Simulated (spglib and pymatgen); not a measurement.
Space group I4/mmm (No. 139); a = b = 3.9380 Å, c = 10.0275 Å, α = β = γ = 90.00°

| atom | site | symmetry | x | y | z |
|---|---|---|---|---|---|
| Pr | 2a | 4/mmm | 0.0000 | 0.0000 | 0.0000 |
| Co | 4d | -4m2 | 0.0000 | 0.5000 | 0.2500 |
| Si | 4e | 4mm | 0.0000 | 0.0000 | 0.3630 |

### Question
Expand the sites to the full conventional cell.

### Answer
10 atoms, in fractional coordinates:

```csv
atom,x,y,z
Pr,0.0000,0.0000,0.0000
Pr,0.5000,0.5000,0.5000
Co,0.0000,0.5000,0.2500
Co,0.0000,0.5000,0.7500
Co,0.5000,0.0000,0.2500
Co,0.5000,0.0000,0.7500
Si,0.0000,0.0000,0.3630
Si,0.0000,0.0000,0.6370
Si,0.5000,0.5000,0.1370
Si,0.5000,0.5000,0.8630
```

Coordinates from mp-5112 of the Materials Project (computed, not measured). By spglib and pymatgen, symprec 0.01 Å.
